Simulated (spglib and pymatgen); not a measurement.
A powder of Ce$_{2}$ScSi$_{2}$ is tetragonal.

Simulated powder pattern, Cu Kα, λ = 1.54184 Å (kinematic, ideal powder, no thermal factors, no anomalous dispersion; the 18 strongest lines at most, above 1 %, up to 2θ = 90°):

```json
[
 {"2θ (°)": "20.41", "I/Imax (%)": "24"},
 {"2θ (°)": "24.47", "I/Imax (%)": "17"},
 {"2θ (°)": "26.83", "I/Imax (%)": "7.6"},
 {"2θ (°)": "27.41", "I/Imax (%)": "39"},
 {"2θ (°)": "32.07", "I/Imax (%)": "55"},
 {"2θ (°)": "34.41", "I/Imax (%)": "100"},
 {"2θ (°)": "34.88", "I/Imax (%)": "11"},
 {"2θ (°)": "39.15", "I/Imax (%)": "23"},
 {"2θ (°)": "41.50", "I/Imax (%)": "19"},
 {"2θ (°)": "50.45", "I/Imax (%)": "15"},
 {"2θ (°)": "51.81", "I/Imax (%)": "18"},
 {"2θ (°)": "53.43", "I/Imax (%)": "7.5"},
 {"2θ (°)": "56.25", "I/Imax (%)": "25"},
 {"2θ (°)": "57.79", "I/Imax (%)": "16"},
 {"2θ (°)": "58.37", "I/Imax (%)": "13"},
 {"2θ (°)": "68.45", "I/Imax (%)": "15"},
 {"2θ (°)": "71.16", "I/Imax (%)": "12"},
 {"2θ (°)": "86.93", "I/Imax (%)": "7.7"}
]
```

**Question.** Index the lines and give the lattice centring and cell parameters.

**Answer.** Centring P, a = 7.276 Å, b = 7.276 Å, c = 4.352 Å, α = 90.00°, β = 90.00°, γ = 90.00°. Lines: 20.41° (001), 24.47° (200), 26.83° (111), 27.41° (210), 32.07° (201), 34.41° (211), 34.88° (220), 39.15° (310), 41.50° (002), 50.45° (212), 51.81° (410), 53.43° (330), 56.25° (411), 57.79° (331), 58.37° (312), 68.45° (412), 71.16° (213), 86.93° (413). The structure behind the pattern has space group P4/mbm (No. 127); the lines alone need not fix it.

Structure: Materials Project mp-1205723, relaxed with DFT. By spglib and pymatgen, symprec 0.01 Å.
